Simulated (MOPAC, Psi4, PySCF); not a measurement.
Approach curve of the dimer F2 ··· Br- (SMILES FF and [Br-]) (charge -1). Monomers: optimised at B3LYP-D3(BJ) (def2-TZVP), held rigid. Orientation: lowest of the rigid-body minima from ten starts at GFN2-xTB. The monomers approach along the line of their centres of mass (distance R); nothing else relaxes.

Computed with: RKS-B3LYP/6-31G* = restricted B3LYP/6-31G*, spherical d, no counterpoise correction (PySCF); PM3, restricted, heats of formation (MOPAC); PM7, restricted, heats of formation (MOPAC); wB97M-V/def2-TZVPD, counterpoise-corrected (Psi4).

Interaction energies in kJ/mol; the last columns give the difference from wB97M-V:

| R / Å | RKS-B3LYP/6-31G* | PM3 | PM7 | wB97M-V/def2-TZVPD | RKS-B3LYP/6-31G* − wB97M-V/def2-TZVPD | PM3 − wB97M-V/def2-TZVPD | PM7 − wB97M-V/def2-TZVPD |
|---|---|---|---|---|---|---|---|
| 5.01 | -4.03 | -0.31 | -1.03 | -1.37 | -2.66 | 1.07 | 0.34 |
| 5.23 | -4.34 | -0.26 | -0.83 | -1.11 | -3.23 | 0.85 | 0.29 |
| 5.39 | -4.62 | -0.23 | -0.71 | -0.96 | -3.66 | 0.72 | 0.25 |
| 5.59 | -5.00 | -0.20 | -0.59 | -0.79 | -4.21 | 0.60 | 0.20 |
| 5.76 | -5.34 | -0.17 | -0.51 | -0.68 | -4.67 | 0.51 | 0.16 |
| 6.00 | -5.84 | -0.14 | -0.43 | -0.54 | -5.30 | 0.40 | 0.11 |
| 6.26 | 0.04 | -0.11 | -0.37 | -0.43 | 0.47 | 0.32 | 0.06 |
| 6.60 | 0.04 | -0.08 | -0.30 | -0.32 | 0.36 | 0.24 | 0.01 |
| 7.07 | 0.04 | -0.05 | -0.24 | -0.21 | 0.26 | 0.16 | -0.02 |
| 7.76 | 0.04 | -0.03 | 1885.43 | -0.12 | 0.17 | 0.09 | 1885.55 |
| 8.76 | 0.04 | -0.01 | 1926.08 | -0.06 | 0.10 | 0.04 | 1926.14 |
| 10.08 | 3117.56 | 0.00 | 1967.44 | -0.02 | 3117.58 | 0.02 | 1967.46 |

RKS-B3LYP/6-31G* is furthest from wB97M-V/def2-TZVPD at 10.08 (3117.58 kJ/mol, above); its mean absolute difference over the points is 261.89 kJ/mol.

PM3 is furthest from wB97M-V/def2-TZVPD at 5.01 (1.07 kJ/mol, above); its mean absolute difference over the points is 0.42 kJ/mol.

PM7 is furthest from wB97M-V/def2-TZVPD at 10.08 (1967.46 kJ/mol, above); its mean absolute difference over the points is 481.72 kJ/mol.
